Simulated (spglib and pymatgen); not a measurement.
## TeI in P-1

Space group P-1 (No. 2); a = 8.3512 Å, b = 8.3789 Å, c = 10.1307 Å, α = 76.68°, β = 89.99°, γ = 75.76°

```tsv
atom	site	symmetry	x	y	z
Te	2i	1	0.1876	0.2562	0.1840
Te	2i	1	0.5173	0.0014	0.8006
Te	2i	1	0.3147	0.7404	0.2854
Te	2i	1	0.0091	0.9968	0.1954
I	2i	1	0.1799	0.2931	0.4485
I	2i	1	0.6802	0.2880	0.4372
I	2i	1	0.1662	0.2870	0.8198
I	2i	1	0.6892	0.2863	0.0757
```

Problem. Do the factor-group analysis of the Γ-point phonons.

Solution. Point group -1, 16 atoms in the primitive cell, 48 modes. Γ = 24Ag + 24Au. Acoustic: 3Au. IR active: 21Au. Raman active: 24Ag. Silent: none. (Labels as in phonopy's character tables, standard setting.)

Coordinates from mp-23273 of the Materials Project (computed, not measured). By spglib and pymatgen, symprec 0.01 Å.
